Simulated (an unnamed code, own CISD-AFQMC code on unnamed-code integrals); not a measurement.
CH2O, SMILES `C=O` (excited triplet) (charge 0, multiplicity 3). This triplet is an excited state, 3.22 eV above the relaxed singlet at the level composite: frozen-core CCSD(T) with HF/cc-pV5Z and the correlation energy extrapolated as X^-3 from cc-pVQZ and cc-pV5Z, plus CCSDT(Q) minus CCSD(T) in cc-pVTZ // B3LYP-D3(BJ)/def2-TZVP (unnamed code).

Cartesian coordinates (Å):
```xyz
4

C     -0.0505     0.0184     0.0737
O      1.1909    -0.1882     0.4046
H     -0.7170    -0.8309     0.2823
H     -0.4466     0.9894     0.4046
```
Charge 0, spin multiplicity 3.

Frozen-core energies in cc-pVTZ from the unnamed code at a geometry from B3LYP-D3(BJ)/def2-TZVP; the HF reference has <S^2> = 2.02 and the T1 diagnostic is 0.029.

| level | energy (Ha) |
|---|---|
| HF | -113.83908 |
| MP2 | -114.17599 |
| CCSD | -114.20402 |
| CCSD(T) | -114.21685 |

Q: Estimate the energies of CCSDT, phaseless AFQMC, CISD trial (own CISD-AFQMC code on the unnamed code integrals; ±0.19 mHa) and CCSDT(Q), and give each level's difference from CCSDT(Q).

A: 
```json
[
 {"level": "MP2", "energy (Ha)": "-114.17599", "difference from CCSDT(Q) (mHa)": "42.45"},
 {"level": "CCSD", "energy (Ha)": "-114.20402", "difference from CCSDT(Q) (mHa)": "14.41"},
 {"level": "CCSD(T)", "energy (Ha)": "-114.21685", "difference from CCSDT(Q) (mHa)": "1.58"},
 {"level": "CCSDT", "energy (Ha)": "-114.21786", "difference from CCSDT(Q) (mHa)": "0.58"},
 {"level": "phaseless AFQMC, CISD trial (own CISD-AFQMC code on the unnamed code integrals; ±0.19 mHa)", "energy (Ha)": "-114.21761", "difference from CCSDT(Q) (mHa)": "0.82"},
 {"level": "CCSDT(Q)", "energy (Ha)": "-114.21844", "difference from CCSDT(Q) (mHa)": "0.00"}
]
```
